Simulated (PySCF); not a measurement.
Gas-phase reaction: GeH₃ + 2 Cl ⇌ GeCl₂ + 3 H

Energies from PySCF, thermal terms from the rigid-rotor harmonic-oscillator model, ideal gas at 1 bar. † marks an energy on the PBE0/def2-TZVP geometry and frequencies. CCSD(T) freezes the core. Open shells (unrestricted): GeH₃ (multiplicity 2), Cl (multiplicity 2, electronic degeneracy 6), H (multiplicity 2); the rest are closed-shell singlets. Spin-orbit splitting is ignored; it lowers the true energy and changes the entropy of Cl. Ge: all electrons, no relativistic terms. GeH₃: computed as isolated molecules; such fragments, hydroxides, amides, oligomers or adducts are transient or little studied in the gas. CCSD(T) isn't extrapolated to the basis-set limit; its ΔH°(298 K) is 76.3 kJ in def2-SVP and 53.2 kJ in def2-TZVPP. The harmonic model lacks anharmonicity and excited electronic states, which grow with temperature; levels with a mode under 35 cm⁻¹ are left out.

| level | ΔE electronic, kJ | ΔH°(298 K), kJ | ΔS°(298 K), J/K | ΔG°(2500 K), kJ |
|---|---|---|---|---|
| BLYP/def2-TZVP† | 51 | 13 | 73 | -230 |
| CCSD(T)/def2-SVP† | 114 | 76 | 73 | -167 |
| CCSD(T)/def2-TZVPP† | 91 | 53 | 73 | -190 |
| HF/def2-TZVP† | 106 | 68 | 73 | -175 |
| PBE0/def2-QZVP† | 44 | 5 | 73 | -238 |
ΔH° is lowest at PBE0/def2-QZVP† and highest at CCSD(T)/def2-SVP†. No reference value is set beside these.
